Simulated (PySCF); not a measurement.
Gas-phase reaction: Ge3H8 + 4 Cl2 ⇌ 3 GeHCl + 5 HCl

Method: PySCF energies plus ideal-gas RRHO corrections (1 bar). † marks an energy on the PBE0/def2-TZVP geometry and frequencies. MP2 and CCSD(T) freeze the core. All species are closed-shell singlets. B3LYP is the form with VWN-RPA correlation. Ge: all electrons, no relativistic terms. GeHCl: computed as isolated molecules; such fragments, hydroxides, amides, oligomers or adducts are transient or little studied in the gas. MP2 isn't extrapolated to the basis-set limit; its ΔH°(298 K) is -579.0 kJ in def2-SVP and -518.2 kJ in def2-TZVPP. CCSD(T) isn't extrapolated to the basis-set limit. The harmonic model lacks anharmonicity and excited electronic states, which grow with temperature; levels with a mode under 35 cm⁻¹ are left out. Internal rotation in Ge3H8 is treated as a harmonic vibration of one conformer, which makes the entropy rough.

```csv
level,"ΔE electronic, kJ","ΔH°(298 K), kJ","ΔS°(298 K), J/K","ΔG°(1600 K), kJ"
B3LYP/def2-TZVP†,-532,-550,449,-1240
CCSD(T)/def2-SVP†,-560,-577,449,-1268
HF/def2-TZVP†,-607,-625,449,-1315
M06-2X/def2-TZVP†,-513,-531,449,-1221
MP2/def2-SVP†,-561,-579,449,-1269
MP2/def2-TZVPP†,-501,-518,449,-1209
PBE/def2-TZVP†,-458,-476,449,-1166
PBE0/def2-SVP†,-515,-533,449,-1223
r2SCAN/def2-TZVP†,-462,-480,449,-1170
LDA/def2-TZVP†,-355,-373,449,-1063
ωB97M-V/def2-TZVP†,-499,-517,449,-1207
```
ΔH° is lowest at HF/def2-TZVP† and highest at LDA/def2-TZVP†. No reference value is set beside these.
